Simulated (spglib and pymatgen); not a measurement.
Space group P4/nmm, origin choice 1 (No. 129); a = 4.3812 Å, b = 4.3812 Å, c = 8.9822 Å, α = 90.00°, β = 90.00°, γ = 90.00°

| atom | site | symmetry | x | y | z |
|---|---|---|---|---|---|
| Sr | 2c | 4mm | 0.5000 | 0.0000 | 0.3325 |
| Sn | 2c | 4mm | 0.0000 | 0.5000 | 0.0526 |
| P | 2c | 4mm | 0.0000 | 0.5000 | 0.3261 |

List the strongest reflections for Cu Kα1 radiation (λ = 1.54056 Å).

Simulated powder pattern, Cu Kα1, λ = 1.54056 Å (kinematic, ideal powder, no thermal factors, no anomalous dispersion; the 30 strongest lines at most, above 1 %, up to 2θ = 90°):

```
2θ (°)  I/Imax (%)    hkl
------  ----------  -----
9.84            28  (001)
28.44           55  (102)
28.79          100  (110)
29.82           27  (003)
30.50          8.9  (111)
36.31           18  (103)
41.17           37  (200)
41.93           42  (113)
42.44          3.7  (201)
45.34          4.3  (104)
50.80           22  (212)
51.66           23  (203)
55.22           16  (105)
56.05          9.9  (213)
59.43          2.5  (115)
59.64           12  (220)
62.90          3.1  (214)
65.88          3.4  (106)
67.37          4.7  (302)
67.56           17  (310)
68.10          9.7  (223)
71.14           15  (215)
75.56           14  (313)
80.71          3.8  (216)
81.05          2.9  (117)
82.10          5.4  (322)
85.65          4.7  (305)
86.33          2.9  (323)
88.17          2.4  (207)
89.38          4.1  (400)
```

The structure is the DFT-relaxed one (GGA, GGA+U or r2SCAN) of Materials Project entry mp-8539. (spglib and pymatgen; tolerance 0.01 Å.)
